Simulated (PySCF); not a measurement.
Gas-phase reaction: C₃H₆ (cyclic) + 3 CH₄ → 3 C₂H₆

Energies from PySCF, thermal terms from the rigid-rotor harmonic-oscillator model, ideal gas at 1 bar. Table values come from the NASA 1993 polynomials. † marks an energy on the PBE0/def2-TZVP geometry and frequencies. CCSD(T) freezes the core. All species are closed-shell singlets. B3LYP is the form with VWN-RPA correlation. CCSD(T) isn't extrapolated to the basis-set limit; its ΔH°(298 K) is -92.6 kJ in def2-SVP and -84.6 kJ in def2-TZVPP. The harmonic model lacks anharmonicity and excited electronic states, which grow with temperature; levels with a mode under 35 cm⁻¹ are left out. Internal rotation in C₂H₆ is treated as a harmonic vibration of one conformer, which makes the entropy rough.

log10 K (1 bar standard state):

```json
[
 {"T (K)": "800", "table": "-0.4", "B3LYP/def2-TZVP†": "-0.8", "CCSD(T)/def2-SVP†": "0.1", "CCSD(T)/def2-TZVPP†": "-0.4", "HF/def2-TZVP†": "-0.4"},
 {"T (K)": "1000", "table": "-1.5", "B3LYP/def2-TZVP†": "-1.8", "CCSD(T)/def2-SVP†": "-1.1", "CCSD(T)/def2-TZVPP†": "-1.5", "HF/def2-TZVP†": "-1.5"},
 {"T (K)": "1200", "table": "-2.2", "B3LYP/def2-TZVP†": "-2.4", "CCSD(T)/def2-SVP†": "-1.8", "CCSD(T)/def2-TZVPP†": "-2.2", "HF/def2-TZVP†": "-2.2"},
 {"T (K)": "1800", "table": "-3.4", "B3LYP/def2-TZVP†": "-3.5", "CCSD(T)/def2-SVP†": "-3.1", "CCSD(T)/def2-TZVPP†": "-3.3", "HF/def2-TZVP†": "-3.3"},
 {"T (K)": "2000", "table": "-3.6", "B3LYP/def2-TZVP†": "-3.6", "CCSD(T)/def2-SVP†": "-3.3", "CCSD(T)/def2-TZVPP†": "-3.5", "HF/def2-TZVP†": "-3.5"}
]
```
Ten kJ in ΔG° is worth 0.65 decades in K at 800 K and 0.26 at 2000 K.
